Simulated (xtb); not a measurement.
Harmonic IR lines of one isomer of CH$_{6}$O$_{2}$Si, unscaled. These are GFN2-xTB (xtb) values and carry that method's errors.

wavenumber (cm⁻¹): 21 (m), 304 (w), 589 (m), 596 (w), 722 (w), 758 (m), 831 (m), 842 (vs), 927 (s), 1147 (w), 1165 (m), 2233 (vs), 2280 (m), 2946 (w), 2960 (w), 2988 (w), 3666 (w)

Name which structure gives these lines.
A) `OC[SiH2]O`
B) `C[SiH](O)O`
C) `CO[SiH2]O`
D) `OCO[SiH3]`

C, `CO[SiH2]O`
